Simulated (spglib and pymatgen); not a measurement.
## Tm₄Zr₃O₁₂ in P-1

Space group P-1 (No. 2); a = 6.2635 Å, b = 6.2963 Å, c = 6.4431 Å, α = 99.81°, β = 98.87°, γ = 99.45°

```json
[
 {"atom": "Tm", "site": "2i", "symmetry": "1", "x": "0.6109", "y": "0.3011", "z": "0.1349"},
 {"atom": "Tm", "site": "2i", "symmetry": "1", "x": "0.3062", "y": "0.1354", "z": "0.6103"},
 {"atom": "Zr", "site": "1a", "symmetry": "-1", "x": "0.0000", "y": "0.0000", "z": "0.0000"},
 {"atom": "Zr", "site": "2i", "symmetry": "1", "x": "0.1504", "y": "0.6046", "z": "0.3264"},
 {"atom": "O", "site": "2i", "symmetry": "1", "x": "0.9674", "y": "0.3229", "z": "0.1090"},
 {"atom": "O", "site": "2i", "symmetry": "1", "x": "0.3163", "y": "0.0695", "z": "0.9399"},
 {"atom": "O", "site": "2i", "symmetry": "1", "x": "0.0803", "y": "0.9195", "z": "0.3107"},
 {"atom": "O", "site": "2i", "symmetry": "1", "x": "0.5842", "y": "0.1863", "z": "0.4320"},
 {"atom": "O", "site": "2i", "symmetry": "1", "x": "0.1739", "y": "0.4289", "z": "0.5746"},
 {"atom": "O", "site": "2i", "symmetry": "1", "x": "0.4160", "y": "0.5816", "z": "0.1782"}
]
```

### Question
Do the factor-group analysis of the Γ-point phonons.

### Answer
Point group -1, 19 atoms in the primitive cell, 57 modes. Γ = 27Ag + 30Au. Acoustic: 3Au. IR active: 27Au. Raman active: 27Ag. Silent: none. (Labels as in phonopy's character tables, standard setting.)

The structure is the DFT-relaxed one (GGA, GGA+U or r2SCAN) of Materials Project entry mp-1216821. (spglib and pymatgen; tolerance 0.01 Å.)
